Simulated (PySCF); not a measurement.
Gas-phase reaction: WO₃ + 2 Cl₂ + WOF₄ → 2 WO₂Cl₂ + 2 F₂

Method: PySCF energies plus ideal-gas RRHO corrections (1 bar). † marks an energy on the PBE0/def2-TZVP geometry and frequencies. MP2 freezes the core. All species are closed-shell singlets. W: scalar-relativistic def2 core potential, no spin-orbit coupling. MP2 isn't extrapolated to the basis-set limit.

ωB97X-V/def2-TZVP† gives ΔH°(298 K) = 446 kJ.

Task: What do PBE0/def2-SVP†, MP2/def2-SVP†, PBE/def2-TZVP† give?

Result: PBE0/def2-SVP†: 429 kJ; MP2/def2-SVP†: 392 kJ; PBE/def2-TZVP†: 443 kJ. For scale, ΔH°(298 K) is 446 kJ at this level, 451 kJ at ωB97M-V/def2-TZVP†, and runs from 392 to 645 kJ over the 18 levels computed.
